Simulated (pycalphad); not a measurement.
An equivalent pycalphad script:

```python
from pycalphad import Database, equilibrium, calculate, variables as v
import numpy as np
db = Database('COST507.tdb')
comps = ['CR', 'ZN', 'MG', 'VA']
phases = ['BCC_A2', 'CRZN13', 'CRZN17', 'HCP_A3', 'HCP_ZN', 'LAVES_C14', 'LIQUID', 'MG2ZN11', 'MG2ZN3', 'MG7ZN3', 'MGZN', 'MGZN2']
eq = equilibrium(db, comps, phases, {v.X('ZN'): 0.01, v.X('MG'): 0.802, v.T: np.arange(1450, 349, -50), v.P: 101325, v.N: 1}, output=['HM', 'SM'])
```

Source of the numbers: pycalphad with the COST 507 light-alloy database (1999); pressure 1 atm. No gas phase is included, though pure Mg and Zn would boil below 1177 °C. The data set is of 1999 and partly superseded. Not assessed as a whole: an extrapolation from subsystems, which can miss ternary compounds. Amounts are mole fractions of atoms. Kinetics are ignored, which matters at the lower temperatures.

Results at three of the temperatures:

```
T = 850.00 K, P = 101325 Pa, N = 1 mol of atoms
G = -35672 J/mol, H = 15622 J/mol, S = 60.35 J/(mol K)  (SER reference)
chemical potentials (J/mol): Cr -28650, Zn -74254, Mg -36837
phase             fraction      x(Cr)      x(Zn)      x(Mg)
HCP_A3              0.7614   3.56e-05     0.0074     0.9926
BCC_A2              0.1880     0.9999   8.84e-07   5.47e-05
LIQUID              0.0506   1.91e-06     0.0869     0.9131
```

```
T = 550.00 K, P = 101325 Pa, N = 1 mol of atoms
G = -19474 J/mol, H = 6557 J/mol, S = 47.33 J/(mol K)  (SER reference)
chemical potentials (J/mol): Cr -15046, Zn -43083, Mg -20218
phase             fraction      x(Cr)      x(Zn)      x(Mg)
HCP_A3              0.8120   2.51e-05     0.0123     0.9877
BCC_A2              0.1880     1.0000   9.37e-07   4.28e-05
```

```
T = 500.00 K, P = 101325 Pa, N = 1 mol of atoms
G = -17172 J/mol, H = 5197 J/mol, S = 44.74 J/(mol K)  (SER reference)
chemical potentials (J/mol): Cr -13161, Zn -38888, Mg -17841
phase             fraction      x(Cr)      x(Zn)      x(Mg)
HCP_A3              0.8120   2.27e-05     0.0123     0.9877
BCC_A2              0.1880     1.0000   8.25e-07      4e-05
```

Changes of the phase set, refined by bisection:

```json
[
 {"T (°C)": "640.3", "phases above": "bcc + liquid", "phases below": "bcc + hcp + liquid"},
 {"T (°C)": "528.9", "phases above": "bcc + hcp + liquid", "phases below": "bcc + hcp"},
 {"T (°C)": "205.0", "phases above": "bcc + hcp", "phases below": "bcc + hcp + MGZN"}
]
```

Database names, with the compositions (at.%) that they take in these runs: MGZN: Zn 52 Mg 48. BCC_A2 is bcc; HCP_A3 is hcp.
